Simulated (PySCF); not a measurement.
Gas-phase reaction: 2 H₂Te + CO₂ + 2 CO → 2 TeO₂ + C₃H₄ (allene)

Computed with PySCF and rigid-rotor harmonic-oscillator thermochemistry at 1 bar. † marks an energy on the PBE0/def2-TZVP geometry and frequencies; other levels use their own. CCSD(T) freezes the core. All species are closed-shell singlets. Te: scalar-relativistic def2 core potential, no spin-orbit coupling. CCSD(T) isn't extrapolated to the basis-set limit. Warning, large T1 diagnostic: TeO₂ (CCSD(T)/def2-SVP†).

| level | ΔH°(298 K), kJ |
|---|---|
| BLYP/def2-TZVP† | ___ |
| CCSD(T)/def2-SVP† | 812 |
| PBE/def2-TZVP† | 404 |
| PBE0/def2-TZVP | ___ |
| ωB97M-V/def2-TZVP† | 606 |

### Question
Some entries are withheld; supply them.

### Answer

- BLYP/def2-TZVP†, ΔH°(298 K), kJ: 444
- PBE0/def2-TZVP, ΔH°(298 K), kJ: 529
